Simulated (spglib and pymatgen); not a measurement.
# HfCrCuS$_{4}$ in Imma

Space group Imma (No. 74); a = 7.2021 Å, b = 7.2357 Å, c = 10.1380 Å, α = β = γ = 90.00°

```
atom  site  symmetry       x       y       z
----  ----  --------  ------  ------  ------
Hf      4d     .2/m.  0.2500  0.2500  0.7500
Cr      4b     2/m..  0.0000  0.0000  0.5000
Cu      4e       mm2  0.0000  0.2500  0.1211
S       8h       m..  0.0000  0.0029  0.7401
S       8i       .m.  0.2704  0.2500  0.0010
```

**Question.** Decompose the zone-centre vibrations into irreducible representations and say which are IR or Raman active.

**Answer.** Point group mmm, 14 atoms in the primitive cell, 42 modes. Γ = 5Ag + 2B1g + 4B2g + 4B3g + 4Au + 9B1u + 7B2u + 7B3u. Acoustic: B1u + B2u + B3u. IR active: 8B1u + 6B2u + 6B3u. Raman active: 5Ag + 2B1g + 4B2g + 4B3g. Silent: 4Au. (Labels as in phonopy's character tables, standard setting.)

Structure: Materials Project mp-1224445, relaxed with DFT. By spglib and pymatgen, symprec 0.01 Å.
